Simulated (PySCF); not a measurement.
FSi, SMILES F[Si] (connectivity only; charge and spin as stated), neutral, multiplicity 2.

Coordinates come from a PBE0-D3(BJ)/def2-TZVPD optimisation.

Two levels are set side by side: PBE/def2-TZVPD (PySCF) and CAM-B3LYP/def2-TZVPD (PySCF). Same geometry, gas phase. Differences are taken from unrounded values.

| quantity | CAM-B3LYP |
|---|---|
| α-spin orbital gap (eV) | 4.59 |
| β-spin orbital gap (eV) | 9.43 |
| dipole moment (D) | 0.93 |

Task: What does PBE give, and how far is it from CAM-B3LYP? (An estimate is asked for; the answer gives what the named calculation found.)

Result: 
| quantity | PBE | PBE minus CAM-B3LYP |
|---|---|---|
| α-spin orbital gap (eV) | 0.26 | -4.33 |
| β-spin orbital gap (eV) | 4.93 | -4.50 |
| dipole moment (D) | 0.73 | -0.20 |

Rough cost on one machine, each run with all the roots and properties that it gave: CAM-B3LYP against PBE within a factor of 2.
